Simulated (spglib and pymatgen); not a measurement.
```
CELL_PARAMETERS angstrom
      4.83446    -5.05133     0.00000
      4.83446     5.05133     0.00000
     -0.40839     0.00000     6.97874
ATOMIC_POSITIONS crystal
  Li 0.75000 0.22800 0.27210
  Li 0.22800 0.75000 0.77210
  Sr 0.74830 0.89690 0.60320
  Sr 0.89690 0.74830 0.10320
  Sr 0.09950 0.25030 0.90030
  Sr 0.25030 0.09950 0.40030
  Sr 0.40100 0.59900 0.25140
  Sr 0.59900 0.40100 0.75140
  Bi 0.00070 0.50030 0.49900
  Bi 0.50030 0.00070 0.99900
  O  0.91680 0.20800 0.54500
  O  0.20800 0.91680 0.04500
  O  0.05170 0.42170 0.20850
  O  0.42170 0.05170 0.70850
  O  0.70810 0.54890 0.42360
  O  0.54890 0.70810 0.92360
  O  0.07660 0.79260 0.45100
  O  0.79260 0.07660 0.95100
  O  0.95530 0.58210 0.79210
  O  0.58210 0.95530 0.29210
  O  0.29060 0.44800 0.57940
  O  0.44800 0.29060 0.07940
```

Question: Compute the reciprocal basis b1, b2, b3 (a_i·b_j = 2π δ_ij).

Answer: rows in 1/Å:
```
 0.6498  -0.6219   0.0380
 0.6498   0.6219   0.0380
 0.0000   0.0000   0.9003
```

Zone volume 0.7277 Å⁻³.

Question: How many irreducible k-points remain of a Γ-centred 8×8×8 mesh, with time reversal?

Answer: 150 of 512.

Coordinates from mp-1218428 of the Materials Project (computed, not measured). By spglib and pymatgen, symprec 0.01 Å.
